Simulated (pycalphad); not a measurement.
An equivalent pycalphad script:

```python
from pycalphad import Database, equilibrium, calculate, variables as v
import numpy as np
db = Database('COST507.tdb')
comps = ['MG', 'CU', 'AL', 'VA']
phases = ['ALCU_DELTA', 'ALCU_EPSILON', 'ALCU_ETA', 'ALCU_PRIME', 'ALCU_THETA', 'ALCU_ZETA', 'ALMG_BETA', 'ALMG_EPS', 'ALMG_GAMMA', 'BCC_A2', 'CUMG2', 'FCC_A1', 'GAMMA_D83', 'GAMMA_H', 'HCP_A3', 'LAVES_C15', 'LAVES_C36', 'LIQUID', 'QPHASE', 'SPHASE', 'TAU', 'VPHASE']
eq = equilibrium(db, comps, phases, {v.X('CU'): 0.0062, v.X('AL'): 0.0661, v.T: np.arange(1050, 349, -25), v.P: 101325, v.N: 1}, output=['HM', 'SM'])
```

CALPHAD calculation (pycalphad, COST 507 light-alloy database (1999)), 1 atm. The data set is of 1999 and partly superseded. Amounts are mole fractions of atoms. Diffusion is slow at the low end, where real alloys seldom reach equilibrium.

Results at three of the temperatures:

```
T = 950.00 K, P = 101325 Pa, N = 1 mol of atoms
G = -45525 J/mol, H = 26379 J/mol, S = 75.69 J/(mol K)  (SER reference)
chemical potentials (J/mol): Mg -43905, Cu -106308, Al -62563
phase             fraction      x(Mg)      x(Cu)      x(Al)
LIQUID              1.0000     0.9277     0.0062     0.0661
```

```
T = 775.00 K, P = 101325 Pa, N = 1 mol of atoms
G = -33451 J/mol, H = 14173 J/mol, S = 61.45 J/(mol K)  (SER reference)
chemical potentials (J/mol): Mg -32559, Cu -76958, Al -41897
phase             fraction      x(Mg)      x(Cu)      x(Al)
HCP_A3              0.8741     0.9530   3.63e-05     0.0470
LIQUID              0.1259     0.7523     0.0490     0.1987
```

```
T = 575.00 K, P = 101325 Pa, N = 1 mol of atoms
G = -22234 J/mol, H = 7292 J/mol, S = 51.35 J/(mol K)  (SER reference)
chemical potentials (J/mol): Mg -21609, Cu -74548, Al -26094
phase             fraction      x(Mg)      x(Cu)      x(Al)
HCP_A3              0.9636     0.9483   1.57e-07     0.0517
QPHASE              0.0288     0.3750     0.1875     0.4375
TAU                 0.0076     0.4109     0.1052     0.4839
```

Changes of the phase set, refined by bisection:

```
T (K)              phases above              phases below
-----  ------------------------  ------------------------
881.4                    liquid              hcp + liquid
757.8              hcp + liquid  hcp + LAVES_C36 + liquid
745.1  hcp + LAVES_C36 + liquid           hcp + LAVES_C36
704.8           hcp + LAVES_C36  hcp + LAVES_C36 + QPHASE
691.7  hcp + LAVES_C36 + QPHASE              hcp + QPHASE
579.2              hcp + QPHASE        hcp + QPHASE + TAU
545.8        hcp + QPHASE + TAU                 hcp + TAU
509.6                 hcp + TAU    ALMG_GAMMA + hcp + TAU
```

Database names, with the compositions (at.%) that they take in these runs: LAVES_C36: Al 36 Mg 33 Cu 30; QPHASE: Al 44 Mg 37 Cu 19; TAU: Al 48-50 Mg 40 Cu 10; ALMG_GAMMA: Mg 59 Al 41. HCP_A3 is hcp.
